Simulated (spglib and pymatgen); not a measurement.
Simulated powder pattern, Co Kα, λ = 1.79026 Å (kinematic, ideal powder, no thermal factors, no anomalous dispersion; the 14 strongest lines at most, above 1 %, up to 2θ = 90°):

| 2θ (°) | I/Imax (%) |
|---|---|
| 3.65 | 100 |
| 7.31 | 41 |
| 14.65 | 22 |
| 18.34 | 4.8 |
| 37.88 | 4.6 |
| 38.63 | 5.7 |
| 40.82 | 4.7 |
| 44.26 | 6.9 |
| 46.39 | 7.0 |
| 51.34 | 2.0 |
| 54.12 | 2.1 |
| 57.09 | 5.7 |
| 68.41 | 2.6 |
| 70.40 | 2.4 |

Q: To which candidate does the pattern belong?
(A) MoWS4, P3m1 (No. 156), a = b = 3.1849 Å, c = 21.6141 Å, α = β = 90.00°, γ = 120.00°
(B) MoW3S8, P3m1 (No. 156), a = b = 3.1836 Å, c = 34.9537 Å, α = β = 90.00°, γ = 120.00°
(C) Mo(WS3)2, P-6m2 (No. 187), a = b = 3.1847 Å, c = 28.0778 Å, α = β = 90.00°, γ = 120.00°
(D) Mo2WS6, P-6m2 (No. 187), a = b = 3.1841 Å, c = 28.3623 Å, α = β = 90.00°, γ = 120.00°

A: C, Mo(WS3)2, P-6m2 (No. 187), a = b = 3.1847 Å, c = 28.0778 Å, α = β = 90.00°, γ = 120.00°

Other candidates: Mo2WS6, DFT-relaxed, Materials Project mp-1025911; MoW3S8, DFT-relaxed, Materials Project mp-1027273; MoWS4, DFT-relaxed, Materials Project mp-1023954.

Coordinates from mp-1025689 of the Materials Project (computed, not measured). Analysis: spglib and pymatgen, 0.01 Å.
